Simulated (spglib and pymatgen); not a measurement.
Space group P-3m1 (No. 164); a = b = 3.7060 Å, c = 6.5996 Å, α = β = 90.00°, γ = 120.00°

```
atom  site  symmetry       x       y       z
----  ----  --------  ------  ------  ------
Li      1b      -3m.  0.0000  0.0000  0.5000
Hf      1a      -3m.  0.0000  0.0000  0.0000
Se      2d       3m.  0.3333  0.6667  0.2483
```

Problem. Describe the stacking of atomic layers parallel to (100) and the surface mesh of an ideal cut.

Solution. Surface mesh 3.706 Å × 6.600 Å, angle 90.0°, area 24.46 Å². The stacking repeats (up to a lateral shift) every 3.209 Å. Layers (atoms within 0.1 Å grouped), per mesh:

```csv
layer,height (Å),atoms,gap to next (Å)
1,0.00,Se,1.07
2,1.07,Hf Li,1.07
3,2.14,Se,1.07
```

Structure: Materials Project mp-1206373, relaxed with DFT. By spglib and pymatgen, symprec 0.01 Å.
